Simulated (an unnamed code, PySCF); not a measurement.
Reaction (SMILES): F[Si](F)(F)Cl → F[Si](F)F + Cl atom (the Cl-Si bond at the site shown breaks; other sites are not compared here)
Structures are relaxed separately at B3LYP-D3(BJ)/def2-TZVP in the unnamed code. Frequencies are from the unnamed code or PySCF.

Property: bond dissociation energy (enthalpy at 298 K, with B3LYP-D3(BJ) rigid-rotor harmonic-oscillator terms), in eV. Cores are frozen in the correlated levels unless marked. Open shells are spin-unrestricted. Spin-orbit coupling is left out. No relativistic terms. Basis-set limits of correlation are two-point, X^-3; Hartree-Fock from the larger set. The bracket is a focal-point correction in the basis named.

Level to compare with: RI-MP2/CBS(cc-pV(T+d)Z,cc-pV(Q+d)Z)+[CCSD(T)-MP2]/cc-pV(T+d)Z (unnamed code), 5.20 eV. It is a level with limits of its own, and the differences hold the functionals' basis error too.

Task: Rank these functionals by how close they come to RI-MP2/CBS(cc-pV(T+d)Z,cc-pV(Q+d)Z)+[CCSD(T)-MP2]/cc-pV(T+d)Z, closest first: r2SCAN/def2-TZVPD (unnamed code); B97M-V/def2-TZVPD (unnamed code); wB97M-V/def2-TZVPD (unnamed code).

Result: wB97M-V/def2-TZVPD (range-separated hybrid meta-GGA with VV10, 5.20 eV, difference 0.00), B97M-V/def2-TZVPD (meta-GGA with VV10, 5.25 eV, difference 0.05), r2SCAN/def2-TZVPD (meta-GGA, 5.01 eV, difference -0.19)
